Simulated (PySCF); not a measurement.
Gas-phase reaction: 2 C2F6 → 3 CF4 + C

Computed with PySCF and rigid-rotor harmonic-oscillator thermochemistry at 1 bar. † marks an energy on the PBE0/def2-TZVP geometry and frequencies. CCSD(T) freezes the core. Open shells (unrestricted): C (multiplicity 3, electronic degeneracy 9); the rest are closed-shell singlets. Spin-orbit splitting is ignored; it lowers the true energy and changes the entropy of C. B3LYP is the form with VWN-RPA correlation. CCSD(T) isn't extrapolated to the basis-set limit. The harmonic model lacks anharmonicity and excited electronic states, which grow with temperature; levels with a mode under 35 cm⁻¹ are left out. Internal rotation in C2F6 is treated as a harmonic vibration of one conformer, which makes the entropy rough.

ΔH° and ΔS° at 298 K: B3LYP/def2-TZVP† 587 kJ, 279 J/K; BLYP/def2-TZVP† 589 kJ, 279 J/K; CCSD(T)/def2-SVP† 563 kJ, 279 J/K.

Problem. With the heat capacities included, give log10 K (1 bar) at 500, 1200, 1400, 1800, 2000 K from B3LYP/def2-TZVP†, BLYP/def2-TZVP†, CCSD(T)/def2-SVP†.

Solution. 
```csv
T (K),B3LYP/def2-TZVP†,BLYP/def2-TZVP†,CCSD(T)/def2-SVP†
500,-46.8,-47.0,-44.3
1200,-11.3,-11.4,-10.3
1400,-7.8,-7.8,-6.9
1800,-3.1,-3.1,-2.4
2000,-1.4,-1.5,-0.8
```
